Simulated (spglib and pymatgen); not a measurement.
A powder of CsO2 is tetragonal.

Simulated powder pattern, Cu Kα, λ = 1.54184 Å (kinematic, ideal powder, no thermal factors, no anomalous dispersion; the 18 strongest lines at most, above 1 %, up to 2θ = 90°):

```json
[
 {"2θ (°)": "23.79", "I/Imax (%)": "100"},
 {"2θ (°)": "24.54", "I/Imax (%)": "49"},
 {"2θ (°)": "28.92", "I/Imax (%)": "84"},
 {"2θ (°)": "38.29", "I/Imax (%)": "59"},
 {"2θ (°)": "41.36", "I/Imax (%)": "30"},
 {"2θ (°)": "42.75", "I/Imax (%)": "38"},
 {"2θ (°)": "48.27", "I/Imax (%)": "32"},
 {"2θ (°)": "48.69", "I/Imax (%)": "29"},
 {"2θ (°)": "59.08", "I/Imax (%)": "9.8"},
 {"2θ (°)": "59.93", "I/Imax (%)": "9.3"},
 {"2θ (°)": "61.00", "I/Imax (%)": "26"},
 {"2θ (°)": "65.75", "I/Imax (%)": "11"},
 {"2θ (°)": "67.90", "I/Imax (%)": "13"},
 {"2θ (°)": "68.11", "I/Imax (%)": "12"},
 {"2θ (°)": "73.38", "I/Imax (%)": "16"},
 {"2θ (°)": "80.41", "I/Imax (%)": "8.1"},
 {"2θ (°)": "82.91", "I/Imax (%)": "14"},
 {"2θ (°)": "89.15", "I/Imax (%)": "7.1"}
]
```

**Question.** What lattice and cell parameters give these lines?

**Answer.** Centring I, a = 4.3655 Å, b = 4.3655 Å, c = 7.2539 Å, α = 90.00°, β = 90.00°, γ = 90.00°. Lines: 23.79° (101), 24.54° (002), 28.92° (110), 38.29° (112), 41.36° (200), 42.75° (103), 48.27° (211), 48.69° (202), 59.08° (114), 59.93° (220), 61.00° (213), 65.75° (222), 67.90° (310), 68.11° (105), 73.38° (312), 80.41° (321), 82.91° (215), 89.15° (314). The structure behind the pattern has space group I4/mmm (No. 139); the lines alone need not fix it.

Coordinates from mp-1441 of the Materials Project (computed, not measured). By spglib and pymatgen, symprec 0.01 Å.
